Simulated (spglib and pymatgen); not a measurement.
An unreduced description of a crystal follows.

```cif
data_GaSi3Sr4
_chemical_formula_sum 'Ga1 Si3 Sr4'
_space_group_name_H-M_alt 'P 1'
_space_group_IT_number 1
_cell_length_a 6.33475
_cell_length_b 4.78818
_cell_length_c 13.13585
_cell_angle_alpha 68.622
_cell_angle_beta 118.832
_cell_angle_gamma 139.101
loop_
_space_group_symop_operation_xyz
  'x, y, z'
loop_
_atom_site_label
_atom_site_type_symbol
_atom_site_fract_x
_atom_site_fract_y
_atom_site_fract_z
_atom_site_occupancy
Ga1 Ga 0.24752 0.79358 0.43380 1
Si1 Si 0.61859 0.29358 0.30487 1
Si2 Si 0.12463 0.79358 0.81091 1
Si3 Si 0.74736 0.29358 0.93364 1
Sr1 Sr 0.32297 0.29358 0.00925 1
Sr2 Sr 0.04359 0.29358 0.22987 1
Sr3 Sr 0.82511 0.79358 0.51139 1
Sr4 Sr 0.54998 0.79358 0.73626 1
```

Problem. Determine the space group and list the independent atoms.

Solution. Orthorhombic, point group mm2, Pearson symbol oP8; the primitive cell holds 8 atoms. Sites, in one of the equivalent choices of origin:

Space group Pmm2 (No. 25); a = 4.148 Å, b = 4.788 Å, c = 11.507 Å, α = 90.00°, β = 90.00°, γ = 90.00°

| atom | site | symmetry | x | y | z |
|---|---|---|---|---|---|
| Sr | 1a | mm2 | 0.0000 | 0.0000 | 0.3650 |
| Sr | 1b | mm2 | 0.0000 | 0.5000 | 0.8586 |
| Sr | 1d | mm2 | 0.5000 | 0.5000 | 0.1401 |
| Sr | 1c | mm2 | 0.5000 | 0.0000 | 0.6380 |
| Ga | 1a | mm2 | 0.0000 | 0.0000 | 0.0625 |
| Si | 1b | mm2 | 0.0000 | 0.5000 | 0.5624 |
| Si | 1d | mm2 | 0.5000 | 0.5000 | 0.4397 |
| Si | 1c | mm2 | 0.5000 | 0.0000 | 0.9336 |

The structure is the DFT-relaxed one (GGA, GGA+U or r2SCAN) of Materials Project entry mp-1218379. Worked out with spglib and pymatgen to 0.01 Å.
